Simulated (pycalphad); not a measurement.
All values are pycalphad results on the COST 507 light-alloy database (1999) (1 atm), not direct measurements. The database dates from 1999; later assessments differ in places, in temperatures and in the compounds included. Amounts are mole fractions of atoms. Diffusion is slow at the low end, where real alloys seldom reach equilibrium.

Task: Give the equilibrium state of Cu-0.56Mg (at.%) at 1077 °C.

Result: 
```
T = 1350.00 K, P = 101325 Pa, N = 1 mol of atoms
G = -71286 J/mol, H = 39147 J/mol, S = 81.80 J/(mol K)  (SER reference)
chemical potentials (J/mol): Cu -70735, Mg -169218
phase             fraction      x(Cu)      x(Mg)
LIQUID              0.7800     0.9930     0.0070
FCC_A1              0.2200     0.9995   0.000535
```

Task: Give the equilibrium state of Cu-0.56Mg (at.%) at 102 °C.

Result: 
```
T = 375.00 K, P = 101325 Pa, N = 1 mol of atoms
G = -12863 J/mol, H = 1794 J/mol, S = 39.09 J/(mol K)  (SER reference)
chemical potentials (J/mol): Cu -12673, Mg -46536
phase             fraction      x(Cu)      x(Mg)
FCC_A1              0.9980     0.9951     0.0049
LAVES_C15           0.0020     0.6670     0.3330
```

Database names, with the compositions (at.%) that they take in these runs: LAVES_C15: Cu 67 Mg 33. FCC_A1 is fcc.
